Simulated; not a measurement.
# H2CClF (P2_1): excitons and absorption by GW and BSE

How strongly are electron and hole bound in H2CClF (P2_1), and what does that do to ε₂?

Main program and level: unnamed code; G0W0 and the Bethe-Salpeter equation on PBE, plane waves, PAW.

## 1. Set-up

Symmetry: P2_1, No. 4, monoclinic system. The conventional cell has a = 5.021 Å, b = 4.148 Å, c = 6.768 Å, α = 90.00°, β = 108.21°, γ = 90.00°. Nearest to H lie 1 C at 1.09 Å. Nearest to C lie 2 H at 1.09 Å and 1 F at 1.38 Å and 1 Cl at 1.79 Å. Cl has 1 C at 1.79 Å nearest. F has 1 C at 1.38 Å nearest. Farther neighbours and most contacts between anions are not listed.

As a file:

```cif
data_structure
_symmetry_space_group_name_H-M 'P 1'
_symmetry_Int_Tables_number 1
_cell_length_a 5.0206
_cell_length_b 4.1477
_cell_length_c 6.7676
_cell_angle_alpha 90.000
_cell_angle_beta 108.205
_cell_angle_gamma 90.000
_cell_volume 133.87
loop_
_atom_site_label
_atom_site_type_symbol
_atom_site_fract_x
_atom_site_fract_y
_atom_site_fract_z
_atom_site_occupancy
H1 H 0.28530 0.39148 0.15539 1
H2 H 0.71470 0.89148 0.84461 1
H3 H 0.57077 0.10786 0.27085 1
H4 H 0.42923 0.60786 0.72915 1
C5 C 0.34603 0.14081 0.19431 1
C6 C 0.65397 0.64081 0.80569 1
Cl7 Cl 0.16636 0.00248 0.36828 1
Cl8 Cl 0.83364 0.50248 0.63172 1
F9 F 0.26439 0.95787 0.01487 1
F10 F 0.73561 0.45787 0.98513 1
```

Geometry: measured cell, ions relaxed with PBE. The runs that relaxed it are not among those shown.

## 2. G0W0 for the gap opening

Now the one-shot GW correction: screening in the RPA, then the self-energy of the levels asked for. This step takes PAW set soft_1 files.

This step: G0W0 on PBE, plane waves, PAW; PAW set soft_1.

Input file input.yaml:

```yaml
crystal:
  lattice:
    - [5.0206, 0.0, 0.0]
    - [0.0, 4.1477, 0.0]
    - [-2.1143188253, 0.0, 6.4288463713]
  atoms:
    - { symbol: H, position: [0.2852960594, 0.3914791351, 0.1553943381] }
    - { symbol: H, position: [0.7147039406, 0.8914791351, 0.8446056619] }
    - { symbol: H, position: [0.5707653094, 0.1078566959, 0.2708502709] }
    - { symbol: H, position: [0.4292346906, 0.6078566959, 0.7291497291] }
    - { symbol: C, position: [0.3460283809, 0.1408088981, 0.1943138297] }
    - { symbol: C, position: [0.6539716191, 0.6408088981, 0.8056861703] }
    - { symbol: Cl, position: [0.1663619786, 0.0024810456, 0.3682784982] }
    - { symbol: Cl, position: [0.8336380214, 0.5024810456, 0.6317215018] }
    - { symbol: F, position: [0.264389849, 0.9578742253, 0.0148699962] }
    - { symbol: F, position: [0.735610151, 0.4578742253, 0.9851300038] }
kpoints:
  mp_grid: { grid: [4, 4, 2] }
hamiltonian:
  xc: pbe
  pseudopotentials: { kind: paw, paw: { folder: soft_1 } }
scf:
  occupations: { method: fixed }
gw:
  n_empty_bands: 558
  ecut_chi: 150.0
  qp_bands: [v3, c3]
  qp_kpoints: band_edges
  screening: { model: contour_deformation }
```

Launch:

```console
$ dft run input.yaml --threads 2 --pin off --max-ram 92160MiB --backend cuda --events-out ev --progress --plain --runs-dir out --devices 1 --max-vram 13GiB
```

Numbers of over 12 decimals in the logs are rounded to 6 here.

Log:

```text
GPUs: using 1 of 1 available (devices: 1).
Engine: dft, x86_64-unknown-linux-gnu
Pseudopotentials: kind: paw
Pseudopotential: H, paw, valence charge 1, recommended cutoff 420 eV (normal), soft_1/H.paw
Pseudopotential: C, paw, valence charge 4, recommended cutoff 420 eV (normal), soft_1/C.paw
Pseudopotential: Cl, paw, valence charge 7, recommended cutoff 420 eV (normal), soft_1/Cl.paw
Pseudopotential: F, paw, valence charge 7, recommended cutoff 420 eV (normal), soft_1/F.paw
Functional definition: PBE
  parameter kappa = 0.804
  parameter beta = 0.066725
  exchange = pbe_x(kappa = kappa, mu = beta*pi^2/3)
  correlation = pbe_c(beta = beta)
device memory: the entry about to start is reckoned to put 1.1 GiB on a device that reports 54.1 GiB free (of which the cap on the GPU budget leaves the run 13.0 GiB)
GPU FFT provider: cuFFT
GPU libraries: cuBLAS 13.8.2, cuFFT 12.4.0, cuSOLVER 12.3.4
Crystal: 10 atoms, lattice volume = 133.874 Å³
Basis set: ecut = 420 eV, 2603 PW (Γ)
Bands: 30, of which v1, the nominal top of the filled ones, is band 20 counted from 1 (19 counted from 0)
Symmetry: 2 space group operations
Space group: P21 (ITA 4), of the structure as read, at distance tolerance 5.1e-5 Å
k-points: 18 of 32 (time reversal used)
Non-local potential: H, projectors of the file, l = 0: 2, l = 1: 1
Non-local potential: C, projectors of the file, l = 0: 2, l = 1: 2, l = 2: 1
Non-local potential: Cl, projectors of the file, l = 0: 2, l = 1: 2, l = 2: 1
Non-local potential: F, projectors of the file, l = 0: 2, l = 1: 2, l = 2: 1
[...]
k-point 1: bands = [... 16 lower, -1.5491, -1.2696, -1.2554, -0.9279, 5.7771, 5.8043, 6.6962, 7.0092, ... 6 higher]
  k-point 2: bands = [... 16 lower, -1.4823, -1.4220, -1.2329, -0.8777, 5.6666, 5.9622, 6.7670, 7.6517, ... 6 higher]
  k-point 17: bands = [... 16 lower, -1.4176, -1.4176, -0.6515, -0.6515, 5.8860, 5.8860, 7.1786, 7.1786, ... 6 higher]
--- G₀W₀: contour deformation, 6 samples at zero and on the imaginary axis and 1 off it, 32 q-points, 558 empty bands' worth ---
  eigenvalues of the whole cell's RPA ε∞ on this k-mesh (on a slab, of 1 + 4πα/V) = 1.9980, 2.0229, 2.3449; static W/v taken at q = 0 is 0.467432
  gw.qp_kpoints: band_edges: 18 of 18 stored k-points solved, in 1 pass; an edge of the gap read off the rows below is read off those points alone
    ik  band        ε_KS         Σx   Σc(E_QP)       V_xc       Z   E_QP_lin       E_QP  E_QP is
     0    18     -1.3831   -21.8509     2.6535   -16.9545  0.8086    -3.6811    -3.6261  root
     0    19     -1.3624   -20.8055     2.5095   -15.9891  0.8101    -3.7303    -3.6693  root
     0    20     -0.8953   -21.1838     2.3818   -16.5467  0.8135    -3.2028    -3.1505  root
     0    21      5.7065    -8.7441    -3.8452   -14.4315  0.8348     7.5751     7.5487  root
     0    22      5.9445    -8.8743    -3.9455   -14.7006  0.8316     7.8544     7.8252  root
     0    23      6.4443    -5.9906    -3.4724   -10.7001  0.8589     7.6918     7.6814  root
     1    18     -1.2696   -21.5128     2.5566   -16.6686  0.8121    -3.6133    -3.5573  root
     1    19     -1.2554   -20.8080     2.4804   -16.0140  0.8112    -3.6291    -3.5690  root
[...]
17    20     -0.6515   -21.8696     2.4818   -17.1242  0.8163    -2.9647    -2.9150  root
    17    21      5.8860    -9.3359    -3.9845   -15.2578  0.8300     7.8541     7.8233  root
    17    22      5.8860    -9.3359    -3.9845   -15.2578  0.8300     7.8541     7.8233  root
    17    23      7.1786    -7.0322    -3.7640   -12.4411  0.8485     8.8446     8.8234  root
[key lines of the parts left out:]
SCF converged after 9 iterations
Free energy (F): -4341.617869 eV
Fermi energy:    -0.645543 eV
```

Elapsed: 30 s, on 1 × NVIDIA H100 80GB HBM3 (shared by 6 runs) with 2 threads of AMD EPYC 7R13 (Zen 3), shared host; peak memory 2.3 GiB; 37 s of CPU time.

Reading the cycles: dr2 is the Hartree energy of the density residual (eV), the measure of convergence; HF is the Harris–Foulkes estimate of the energy, which meets the free energy F at convergence.

Numbers from this step:

| Item | Value |
| --- | --- |
| bands summed | 578 |
| RPA ε∞ on this mesh (eigenvalues) | 1.998, 2.023, 2.345 |
| plane waves in the screening matrix | 551 |
| q-points in the mesh | 32 |
| G0W0 gap on the mesh | 10.02 eV |
| k of the valence top | -0.5, -0.5, 0 |
| k of the conduction bottom | -0.5, 0, 0 |
| starting gap on the mesh | 5.995 eV |
| Z at the valence top | 0.8160 |
| Z at the conduction bottom | 0.8357 |
| least direct G0W0 gap on the computed points | 10.07 eV |

The gap on the mesh goes from 6.00 eV to 10.02 eV, a correction of +4.03 eV. Between the two edge states, bare exchange in place of the xc potential would open the gap by 10.41 eV, and correlation takes back 6.38 eV.

The least gap on the mesh changes by +4.027 eV; this is taken as a rigid shift (scissors) of the empty bands in the next step.

## 3. The Bethe-Salpeter equation

Optical absorption needs the electron-hole interaction, solved here in a basis of vertical transitions on the mesh. The screening is rebuilt for this mesh, statically, with 217 empty bands and 150 eV, which need not match the G0W0 run that gave the shift.

This step: Bethe-Salpeter equation with static RPA screening on PBE, plane waves, PAW; PAW set soft_1.

input.yaml: that of step 2 with these lines changed.

```diff
@@ -24,6 +24,14 @@
 gw:
-  n_empty_bands: 558
-  ecut_chi: 150.0
-  qp_bands: [v3, c3]
-  qp_kpoints: band_edges
-  screening: { model: contour_deformation }
+  n_empty_bands: 217
+  ecut_chi: 150
+  qp_bands: [v1, c1]
+  qp_kpoints: []
+  bse:
+    transition_bands: [v10, c7]
+    qp_source: scissors
+    spin: both
+    broadening: 0.15
+    e_max: 16
+    de: 0.1
+    n_excitons: 12
+    scissors: 4.026
```

Log:

```text
GPUs: using 1 of 1 available (devices: 1).
[...]
GPU FFT provider: cuFFT
GPU libraries: cuBLAS 13.8.2, cuFFT 12.4.0, cuSOLVER 12.3.4
Crystal: 10 atoms, lattice volume = 133.874 Å³
Basis set: ecut = 420 eV, 2603 PW (Γ)
Bands: 30, of which v1, the nominal top of the filled ones, is band 20 counted from 1 (19 counted from 0)
Symmetry: 2 space group operations
[...]
k-points: 18 of 32 (time reversal used)
[...]
GPU buffer pool allocated for 51840 grid points (all kernels)
[...]
SCF iter   1: F=—  HF=-4347.526426 eV  |F-HF|=—  |Δ(HF+E_count)|=         —  Δρ=1.23e-1  dr2=1.88e1  ethr=3.10e-3  ⟨swp⟩=5.0  Hψ=2304  notcnv=0  defer=143
[...]
SCF iter   9: F=-4341.617869 eV  HF=-4341.617869 eV  |F-HF|=2.24e-8  |Δ(HF+E_count)|=   5.81e-7  Δρ=2.82e-6  dr2=1.25e-8  ethr=2.50e-10  ⟨swp⟩=12.8  Hψ=2923  notcnv=0
SCF 1 converged in 9 iterations: F = -4341.617869 eV  dr2 = 1.25e-8
[...]
NSCF: frozen V_eff on 18 k-points, pencils in batches of 32, up to order 120
[...]
NSCF: frozen V_eff on 18 k-points
G₀W₀ screening: q 1/18
[... further progress lines ...]
BSE kernel: spin channel 1/2
BSE solve: spin channel 1/2
BSE kernel: spin channel 2/2
BSE solve: spin channel 2/2
[...]
SCF converged after 9 iterations
Free energy (F): -4341.617869 eV
[...]
Internal energy: -4341.617869 eV  (E = F + TS)
E sigma→0 (E₀):  -4341.617869 eV
Fermi energy:    -0.645543 eV
[...]
--- Band table (eV; the first three rows and the last of 18) ---
  k-point 0: bands = [... 16 lower, -1.4085, -1.3831, -1.3624, -0.8953, 5.7065, 5.9445, 6.4443, 7.5714, ... 6 higher]
  k-point 1: bands = [... 16 lower, -1.5491, -1.2696, -1.2554, -0.9279, 5.7771, 5.8043, 6.6962, 7.0092, ... 6 higher]
  k-point 2: bands = [... 16 lower, -1.4823, -1.4220, -1.2329, -0.8777, 5.6666, 5.9622, 6.7670, 7.6517, ... 6 higher]
  k-point 17: bands = [... 16 lower, -1.4176, -1.4176, -0.6515, -0.6515, 5.8860, 5.8860, 7.1786, 7.1786, ... 6 higher]
--- G₀W₀: static screening alone, 32 q-points, 217 empty bands' worth ---
[...]
bands read: the sum over 237 bands ends inside a degenerate multiplet in 6 slots, whose members it reads at an even weight; the widest, k=4: bands 237 to 238 (counted from 1) at 1/2 each
  no quasiparticle row is asked (gw.qp_kpoints: []): no self-energy is formed
--- BSE, the full Hamiltonian: transition bands 11..27 (1-based), QP source scissors Δ = 4.0260 eV, η = 0.1500 eV ---
  direct gap over the transition bands E_g = 10.0680 eV
  independent-particle ε₂ (isotropic): the first peak in photon energy that reaches 0.5 of the largest value on the photon grid stands at 12.4000 eV
  singlet: D = 2320 transitions (at most N_k N_v N_c = 32·10·8), matrices of 43.06 MB by symmetry, their asymmetry as assembled 5.41e-9
    solver: dense (2320 poles)
    ε₂ (isotropic): the first peak in photon energy that reaches 0.5 of the largest value on the photon grid stands at 8.7000 eV
    lowest excitons Ω (binding E_g − Ω): Ω1 = 6.7530 eV (3.3151 eV) Ω2 = 6.7714 eV (3.2967 eV) Ω3 = 7.2609 eV (2.8071 eV)
  triplet (exchange-off; dark — its exciton energies are the physical product): D = 2320 transitions (at most N_k N_v N_c = 32·10·8), matrices of 43.06 MB by symmetry, their asymmetry as assembled 5.42e-9
    solver: dense (2320 poles)
[...]
```

It took 30 s on 1 × NVIDIA H100 80GB HBM3 (shared by 6 runs) with 2 threads; peak memory 1.6 GiB; 39 s of CPU time.

bse_excitons_triplet.tsv:

```text
# bse excitons: channel = triplet (dark — its exciton energies are the physical product), n_excitons = 12 (ranked ascending in energy_ev)
# transition_bands = [11, 27] (1-based inclusive; [v10, c7]), kernel dimension D = 2320 (at most N_k N_v N_c = 32 x 10 x 8), memory of the matrices that symmetry leaves = 43059200 bytes
# qp_source = scissors, shift_ev = 4.026000
# broadening_ev = 0.150000
# hamiltonian = full (excitation and de-excitation coupled)
# exchange_cutoff = none
# solver = dense
# direct_gap_ev = 10.068048
# matrix_asymmetry = 5.415856e-9
# rank	energy_ev	weight_ang2	binding_ev
1	5.844361	4.372690e-2	4.223687
2	5.856870	6.089210e-2	4.211178
3	6.200445	6.736702e-2	3.867603
4	6.221456	9.525105e-2	3.846592
5	7.499692	1.630954e1	2.568356
6	7.522231	1.140903e0	2.545817
7	8.041540	6.088356e-3	2.026508
8	8.045455	8.573832e-3	2.022593
9	8.208613	1.745094e-2	1.859435
10	8.210862	8.412528e-2	1.857186
11	8.608635	4.851272e-1	1.459413
12	8.645855	2.439124e0	1.422193
```

This step gave:

* RPA ε∞ on this mesh (eigenvalues): 1.996, 2.021, 2.342
* lowest singlet exciton: 6.753 eV
* binding of the lowest state below the direct gap: 3.315 eV
* first strong exciton (over a fiftieth of the strongest listed): 7.285 eV
* direct gap of the transition levels: 10.07 eV
* transitions in the window: 2320
* lowest triplet exciton: 5.844 eV
* triplet binding: 4.224 eV

The lowest singlet stands at 6.753 eV, 3.315 eV under the least direct gap on its mesh.

Singlet. Lines of the exciton spectrum (strongest = 100):

| position (eV) | label | weight, relative |
| --- | --- | --- |
| 6.753 | binding 3.315 eV | 0.2 |
| 6.771 | binding 3.297 eV | 1.2 |
| 7.261 | binding 2.807 eV | 1.0 |
| 7.285 | binding 2.783 eV | 2.7 |
| 8.344 | binding 1.724 eV | 4.3 |
| 8.377 | binding 1.691 eV | 1.0 |
| 8.522 | binding 1.546 eV | 16 |
| 8.527 | binding 1.542 eV | 0.4 |
| 8.688 | binding 1.380 eV | 100 |
| 8.712 | binding 1.356 eV | 27 |
| 8.762 | binding 1.306 eV | 15 |
| 8.894 | binding 1.174 eV | 0.0 |

Labels count from the least direct gap. A state built on deeper or higher bands can be bound though it lies near or above that gap.

The ε₂ has structure finer than the step of the table below, so its rows give means over 0.5 eV, whole bins alone (the curve runs from 0 to 16 eV). Peaks (eV: height): BSE xx 8.70: 3.04, 9.40: 2.65, 10.70: 2.04, 12.80: 2.77; BSE yy 9.00: 1.63, 10.90: 1.68, 12.00: 1.81, 13.00: 1.85; BSE zz 9.20: 3.58, 13.00: 1.76; no interaction, no local fields xx 12.40: 4.19, 15.40: 3.45; no interaction, no local fields yy 12.50: 1.55, 14.20: 2.08, 15.30: 2.69.

Lorentzian half-width 0.15 eV; transition window only. Limits: finite bands, cutoff and mesh; coarse k mesh. ε₂ against photon energy; means over each step:

| photon energy (eV) | BSE xx | BSE yy | BSE zz | no interaction, no local fields xx | no interaction, no local fields yy | no interaction, no local fields zz |
| --- | --- | --- | --- | --- | --- | --- |
| 0.5 | 9.4e-4 | 6.1e-4 | 8.0e-4 | 5.9e-4 | 3.4e-4 | 5.4e-4 |
| 1.0 | 0.00191 | 0.00124 | 0.00163 | 0.00119 | 6.9e-4 | 0.00110 |
| 1.5 | 0.00294 | 0.00190 | 0.00251 | 0.00181 | 0.00105 | 0.00167 |
| 2.0 | 0.00406 | 0.00263 | 0.00347 | 0.00246 | 0.00143 | 0.00228 |
| 2.5 | 0.00532 | 0.00344 | 0.00454 | 0.00317 | 0.00183 | 0.00294 |
| 3.0 | 0.00679 | 0.00437 | 0.00579 | 0.00395 | 0.00228 | 0.00366 |
| 3.5 | 0.00853 | 0.00547 | 0.00727 | 0.00482 | 0.00277 | 0.00446 |
| 4.0 | 0.0107 | 0.00682 | 0.00909 | 0.00580 | 0.00333 | 0.00537 |
| 4.5 | 0.0134 | 0.00852 | 0.0114 | 0.00694 | 0.00398 | 0.00642 |
| 5.0 | 0.0170 | 0.0108 | 0.0145 | 0.00829 | 0.00474 | 0.00767 |
| 5.5 | 0.0220 | 0.0138 | 0.0188 | 0.00991 | 0.00565 | 0.00916 |
| 6.0 | 0.0293 | 0.0185 | 0.0258 | 0.0119 | 0.00676 | 0.0110 |
| 6.5 | 0.0419 | 0.0281 | 0.0466 | 0.0144 | 0.00816 | 0.0133 |
| 7.0 | 0.0630 | 0.0489 | 0.0858 | 0.0177 | 0.00998 | 0.0162 |
| 7.5 | 0.108 | 0.0729 | 0.110 | 0.0222 | 0.0124 | 0.0202 |
| 8.0 | 0.276 | 0.159 | 0.155 | 0.0286 | 0.0159 | 0.0257 |
| 8.5 | 1.72 | 0.793 | 0.590 | 0.0385 | 0.0213 | 0.0338 |
| 9.0 | 2.17 | 1.52 | 2.32 | 0.0558 | 0.0307 | 0.0467 |
| 9.5 | 2.43 | 1.03 | 2.77 | 0.0954 | 0.0519 | 0.0707 |
| 10.0 | 1.62 | 0.956 | 2.04 | 0.314 | 0.154 | 0.136 |
| 10.5 | 1.71 | 1.07 | 1.34 | 0.939 | 0.579 | 0.468 |
| 11.0 | 1.84 | 1.52 | 1.14 | 1.37 | 0.783 | 1.29 |
| 11.5 | 1.64 | 1.46 | 0.979 | 1.35 | 0.865 | 1.54 |
| 12.0 | 1.47 | 1.63 | 0.940 | 2.71 | 0.929 | 3.15 |
| 12.5 | 2.10 | 1.53 | 1.22 | 3.83 | 1.46 | 4.70 |
| 13.0 | 2.24 | 1.60 | 1.64 | 2.45 | 1.11 | 2.57 |
| 13.5 | 1.12 | 0.926 | 1.41 | 2.28 | 1.26 | 1.69 |
| 14.0 | 0.807 | 0.564 | 1.39 | 1.99 | 1.75 | 1.76 |
| 14.5 | 0.514 | 0.335 | 0.927 | 1.47 | 1.59 | 1.37 |
| 15.0 | 0.441 | 0.315 | 0.449 | 2.60 | 1.69 | 1.60 |
| 15.5 | 0.338 | 0.237 | 0.306 | 2.92 | 2.05 | 1.67 |

Lorentzian half-width 0.15 eV; transition window only. The ε₁ by photon energy:

| photon energy (eV) | BSE xx | BSE yy | BSE zz | no interaction, no local fields xx | no interaction, no local fields yy | no interaction, no local fields zz |
| --- | --- | --- | --- | --- | --- | --- |
| 0 | 1.69 | 1.47 | 1.60 | 1.66 | 1.41 | 1.60 |
| 1 | 1.70 | 1.48 | 1.61 | 1.66 | 1.41 | 1.60 |
| 2 | 1.72 | 1.49 | 1.62 | 1.68 | 1.42 | 1.62 |
| 3 | 1.75 | 1.51 | 1.65 | 1.70 | 1.43 | 1.64 |
| 4 | 1.81 | 1.55 | 1.70 | 1.73 | 1.45 | 1.66 |
| 5 | 1.90 | 1.60 | 1.78 | 1.78 | 1.47 | 1.71 |
| 6 | 2.05 | 1.70 | 1.91 | 1.84 | 1.51 | 1.77 |
| 7 | 2.32 | 1.87 | 2.12 | 1.94 | 1.57 | 1.86 |
| 8 | 3.08 | 2.28 | 2.60 | 2.09 | 1.65 | 1.99 |
| 9 | 2.64 | 1.90 | 4.20 | 2.35 | 1.79 | 2.22 |
| 10 | 1.23 | 1.67 | 0.396 | 3.02 | 2.15 | 2.71 |
| 11 | 1.11 | 1.35 | 0.749 | 2.66 | 1.92 | 3.39 |
| 12 | 1.03 | 1.04 | 1.12 | 3.96 | 2.10 | 4.19 |
| 13 | -0.426 | 0.240 | 0.875 | 0.647 | 1.43 | -0.823 |
| 14 | -0.275 | -0.0223 | 0.0300 | 0.136 | 1.74 | 0.225 |
| 15 | 0.120 | 0.296 | -0.0792 | 0.814 | 1.24 | 0.274 |
| 16 | 0.209 | 0.411 | 0.235 | -1.22 | -0.282 | -0.613 |

(Part 1 of 2 ends here.)

[Paths, hosts, dates, memory and timing lines, banners, echoed tables and standing remarks are left out of the program output.]

[Logs are printed without paths, hosts, clocks, repeated set-up lines and the standing remarks that a program may print on its own settings, such as how far it seeks lower states.]

[Runs of the session that timed out or met a known fault of the program may be left out.]

[Cells called generated may have been cut or substituted from an entry of the Crystallography Open Database or the Materials Project.]

[Hosts, paths, dates, database ids (printed as entryN), source tags and the programs' standing remarks are cut or masked in the printed files.]
